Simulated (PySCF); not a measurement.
C3H6O2Si, SMILES C[C@H]1O[SiH2]C1=O. Heavy atoms are numbered as in [CH3:1][C@H:2]1[O:3][SiH2:4][C:5]1=[O:6]. Hydrogens are named by the atom that carries them.

The structure is a stationary point at B3LYP-D3(BJ)/def2-SVP. The structure was generated by enumeration; whether it is a known compound was not checked.

All values below come from PBE/pcSseg-1 (PySCF).

GIAO shieldings, no solvent; atoms alike by connectivity are averaged. δ = σ(ref) − σ: ¹³C against TMS (σ = 182.0 ppm); ¹⁷O against H2O (σ = 334.3 ppm); ²⁹Si against TMS (σ = 335.4 ppm); ¹H against TMS (σ = 31.49 ppm), references at their B3LYP-D3(BJ)/def2-TZVP geometries, non-relativistic.

Computed chemical shifts:
| nucleus | atoms | count | δ (ppm) |
|---|---|---|---|
| ¹³C | C5 | 1 | 244.4 |
| ¹³C | C2 (CH) | 1 | 117.0 |
| ¹³C | C1 (CH3) | 1 | 22.8 |
| ¹⁷O | O6 | 1 | 788.5 |
| ¹⁷O | O3 | 1 | 76.3 |
| ²⁹Si | Si4 (SiH2) | 1 | 26.6 |
| ¹H | H on Si4 | 2 | 6.65 |
| ¹H | H on C2 | 1 | 5.68 |
| ¹H | H on C1 | 3 | 1.67 |
